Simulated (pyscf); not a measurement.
Thermochemistry of product channels of H₃C–CH₂–F + Cl atom (Cl•) on the doublet surface, in kJ/mol, from CCSD(T)/def2-TZVPP + ΔMP2(QZVPP) energies (ideal gas, 1 atm, RRHO with modes under 100 cm⁻¹ raised to 100, one conformer, R ln 2 for rigid chiral ones). PySCF, gas phase, ωB97X-D3(BJ)/def2-SVP geometries. MP2 and CC: frozen core, UHF for open shells. ΔMP2 is the change of the MP2 total energy from the triple- to the quadruple-zeta basis.

| products | ΔE | ΔH(298 K) | ΔG(298 K) | ΔG(900 K) |
|---|---|---|---|---|
| H₃C–CH•–F + hydrogen chloride (HCl) | +0.8 | -16.2 | -28.8 | -56.8 |
| •H₂C–CH₂–F + hydrogen chloride (HCl) | +17.9 | -1.2 | -14.4 | -44.6 |

These are energies of the channels, which say nothing of barriers. The CCSD(T) − MP2 part came from the unnamed code, without density fitting, on the same reference. Left out: orbital degeneracy and the spin-orbit lowering of Cl.
